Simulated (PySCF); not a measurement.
Gas-phase reaction: 2 GeHF₃ + Ge₃H₈ = 5 GeH₂ + 3 F₂

Energies from PySCF, thermal terms from the rigid-rotor harmonic-oscillator model, ideal gas at 1 bar. † marks an energy on the PBE0/def2-TZVP geometry and frequencies; other levels use their own. MP2 freezes the core. 6-31G* has spherical d functions here. All species are closed-shell singlets. B3LYP is the form with VWN-RPA correlation. Ge: all electrons, no relativistic terms. GeHF₃, GeH₂: computed as isolated molecules; such fragments, hydroxides, amides, oligomers or adducts are transient or little studied in the gas. MP2 isn't extrapolated to the basis-set limit; its ΔH°(298 K) is 2965.2 kJ in def2-SVP and 3054.5 kJ in def2-TZVPP. The harmonic model lacks anharmonicity and excited electronic states, which grow with temperature; levels with a mode under 35 cm⁻¹ are left out. Internal rotation in Ge₃H₈ is treated as a harmonic vibration of one conformer, which makes the entropy rough.

ΔH° and ΔS° at 298 K: B3LYP/6-31G* 2620 kJ, 730 J/K; MP2/def2-SVP† 2965 kJ, 732 J/K; MP2/def2-TZVPP† 3054 kJ, 732 J/K; PBE/def2-SVP 2688 kJ, 727 J/K.

With the heat capacities included, give log10 K (1 bar) at 500, 600, 800, 1000, 1600 K from B3LYP/6-31G*, MP2/def2-SVP†, MP2/def2-TZVPP†, PBE/def2-SVP.


```csv
T (K),B3LYP/6-31G*,MP2/def2-SVP†,MP2/def2-TZVPP†,PBE/def2-SVP
500,-235.7,-271.7,-281.0,-242.9
600,-190.2,-220.1,-227.9,-196.3
800,-133.4,-155.9,-161.7,-138.1
1000,-99.5,-117.5,-122.2,-103.3
1600,-49.1,-60.3,-63.2,-51.5
```
